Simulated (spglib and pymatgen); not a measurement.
Space group I4/mcm (No. 140); a = b = 8.6704 Å, c = 12.4597 Å, α = β = γ = 90.00°

```tsv
atom	site	symmetry	x	y	z
Ca	4a	422	0.0000	0.0000	0.2500
Cu	16k	m..	0.0552	0.2013	0.0000
Cu	16l	..m	0.1079	0.3921	0.1741
Cu	4d	m.mm	0.0000	0.5000	0.0000
Sn	16l	..m	0.3141	0.1859	0.1266
```

Primitive lattice vectors (Å):
```
-4.3352   4.3352   6.2299
 4.3352  -4.3352   6.2299
 4.3352   4.3352  -6.2299
```

Give the reciprocal lattice vectors (with 2π) and the volume of the Brillouin zone.

rows in 1/Å:
```
0.0000  0.7247  0.5043
0.7247  0.0000  0.5043
0.7247  0.7247  0.0000
```

Zone volume 0.5296 Å⁻³.

How many irreducible k-points remain of a Γ-centred 8×8×8 mesh, with time reversal?

59 of 512.

Which high-symmetry points and path would a band plot use?

Several could match; the one computed here: the path of Hinuma et al. (seekpath, lattice type tI2): Γ–X, X–P, P–N, N–Γ, Γ–M, M–S, S_0–Γ, X–R, G–M.

```
point       k1      k2       k3
-----  -------  ------  -------
Γ       0.0000  0.0000   0.0000
X       0.0000  0.0000   0.5000
P       0.2500  0.2500   0.2500
N       0.0000  0.5000   0.0000
M       0.5000  0.5000  -0.5000
S       0.3711  0.6289  -0.3711
S_0    -0.3711  0.3711   0.3711
R      -0.2421  0.2421   0.5000
G       0.5000  0.5000  -0.2421
```

Structure: Materials Project mp-571034, relaxed with DFT. (spglib and pymatgen; tolerance 0.01 Å.)
